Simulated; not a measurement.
Input (B3LYP-D3(BJ)/def2-TZVP):

Input for the program:
```yaml
crystal:
  periodic: [false, false, false]
  atoms:
    - {symbol: Na, position_ang: [0.42782926, 0.16476240, -0.66462040]}
    - {symbol: H, position_ang: [-0.45978566, -0.10634538, 0.65753163]}
basis:
  gaussian:
    orbitals: def2-TZVP
hamiltonian:
  xc: b3lyp
  dispersion: d3bj
total_charge: -1
magnetization: {spin_polarized: true, initial_magnetization: 1}
relax: {f_tol: 0.002, max_steps: 150}
```

End of the output:

```
the calculation of the forces begins
reference -4432.13053772 eV, -162.8777930551 hartree; 7, 6 occupied and 31, 32 virtual orbitals, 321 factors
relax step   3: F+E_penalty+E_count = -4432.14460554 eV  Δ(F+E_penalty+E_count) = -9.846e-2 eV  max|allowed force component| = 6.801e-2 eV/Å  Δτ_max = 0.1011 Å  (24 SCF iters, accepted)
these checks for a lower state are left out or cut short: starts, cluster_reference, orbital_swaps, neighbouring_geometries, increment
integrals: 0.01 GiB planned
321 factors; their error is unknown
mean field: 0.10 GiB planned
mean field evaluation 32: about -4432.1090 eV, gradient 1.4e-1 eV
mean field -4432.13137598 eV, -162.8778238609 hartree, gradient 2.7e-5 eV, S^2 0.752646; 0 other end points of the search recorded, 0 dependent functions left out
the calculation of the forces begins
reference -4432.13154636 eV, -162.8778301220 hartree; 7, 6 occupied and 31, 32 virtual orbitals, 321 factors
relax step   4: F+E_penalty+E_count = -4432.14576291 eV  Δ(F+E_penalty+E_count) = -1.157e-3 eV  max|allowed force component| = 2.869e-3 eV/Å  Δτ_max = 0.0136 Å  (26 SCF iters, accepted)
these checks for a lower state are left out or cut short: starts, cluster_reference, orbital_swaps, neighbouring_geometries, increment
integrals: 0.01 GiB planned
321 factors; their error is unknown
mean field: 0.10 GiB planned
mean field -4432.13137030 eV, -162.8778236522 hartree, gradient 2.5e-5 eV, S^2 0.752649; 0 other end points of the search recorded, 0 dependent functions left out
the calculation of the forces begins
reference -4432.13154070 eV, -162.8778299139 hartree; 7, 6 occupied and 31, 32 virtual orbitals, 321 factors
relax step   5: F+E_penalty+E_count = -4432.14576513 eV  Δ(F+E_penalty+E_count) = -2.212e-6 eV  max|allowed force component| = 1.601e-4 eV/Å  Δτ_max = 0.0006 Å  (19 SCF iters, accepted)
integrals: 0.01 GiB planned
321 factors; their error is unknown
mean field: 0.10 GiB planned
mean field -4432.13137030 eV, -162.8778236522 hartree, gradient 2.5e-5 eV, S^2 0.752649; 1 other end points of the search recorded, 0 dependent functions left out
the calculation of the forces begins
reference -4432.13154070 eV, -162.8778299139 hartree; 7, 6 occupied and 31, 32 virtual orbitals, 321 factors
Total energy: -4432.14593552 eV, -162.8783589138 hartree
Atom 0 at     0.542494     0.199785    -0.835420 Å, force     0.000108     0.000033    -0.000160 eV/Å
Atom 1 at    -0.574450    -0.141368     0.828331 Å, force    -0.000108    -0.000033     0.000160 eV/Å
Dipole moment:    -0.027057    -0.008264     0.040302 e Å
```
